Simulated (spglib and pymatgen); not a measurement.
**DyRe$_{2}$SiC in Cmcm**

```cif
data_C4Dy4Re8Si4
_chemical_formula_sum 'Dy4 Si4 Re8 C4'
_space_group_name_H-M_alt 'Cmcm'
_space_group_IT_number 63
_space_group_name_Hall '-C 2c 2'
_cell_length_a 3.94583
_cell_length_b 10.90305
_cell_length_c 7.30260
_cell_angle_alpha 90.000
_cell_angle_beta 90.000
_cell_angle_gamma 90.000
loop_
_space_group_symop_operation_xyz
  'x, y, z'
  '-x, -y, -z'
  '-x, -y, z+1/2'
  'x, y, -z+1/2'
  'x, -y, -z'
  '-x, y, z'
  '-x, y, -z+1/2'
  'x, -y, z+1/2'
  'x+1/2, y+1/2, z'
  '-x+1/2, -y+1/2, -z'
  '-x+1/2, -y+1/2, z+1/2'
  'x+1/2, y+1/2, -z+1/2'
  'x+1/2, -y+1/2, -z'
  '-x+1/2, y+1/2, z'
  '-x+1/2, y+1/2, -z+1/2'
  'x+1/2, -y+1/2, z+1/2'
loop_
_atom_site_label
_atom_site_type_symbol
_atom_site_symmetry_multiplicity
_atom_site_Wyckoff_symbol
_atom_site_fract_x
_atom_site_fract_y
_atom_site_fract_z
_atom_site_occupancy
Dy1 Dy 4 c 0.00000 0.54369 0.25000 1
Si1 Si 4 c 0.00000 0.26539 0.25000 1
Re1 Re 8 f 0.00000 0.17380 0.56083 1
C1 C 4 a 0.00000 0.00000 0.00000 1
```

How many optical modes are there at Γ, of which symmetry, and which show in IR and Raman spectra?

Point group mmm, 10 atoms in the primitive cell, 30 modes. Γ = 4Ag + 3B1g + B2g + 4B3g + 2Au + 6B1u + 6B2u + 4B3u. Acoustic: B1u + B2u + B3u. IR active: 5B1u + 5B2u + 3B3u. Raman active: 4Ag + 3B1g + B2g + 4B3g. Silent: 2Au. (Labels as in phonopy's character tables, standard setting.)

Coordinates from mp-1206141 of the Materials Project (computed, not measured). Analysis: spglib and pymatgen, 0.01 Å.
